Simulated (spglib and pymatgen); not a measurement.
# Sr(SbPd)₂: one structure

Sr(SbPd)$_{2}$: tetragonal, a = 4.6711 Å, b = 4.6711 Å, c = 10.7522 Å, α = 90.00°, β = 90.00°, γ = 90.00°.

Give the spacings of the planes (3 -1 -1) and (321) and the angle between them.

d(3 -1 -1) = 1.463 Å, d(321) = 1.286 Å, angle between normals 54.0°; both lie in the zone [1 -6 9].

Give the spacings of the planes (2 1 -2) and (-2 2 3) and the angle between them.

d(2 1 -2) = 1.947 Å, d(-2 2 3) = 1.500 Å, angle between normals 114.8°; both lie in the zone [7 -2 6].

Compute d for (023) and (102) and their interplanar angle.

d(023) = 1.957 Å, d(102) = 3.526 Å, angle between normals 69.0°; both lie in the zone [4 3 -2].

Structure: Materials Project mp-8468, relaxed with DFT. Analysis: spglib and pymatgen, 0.01 Å.
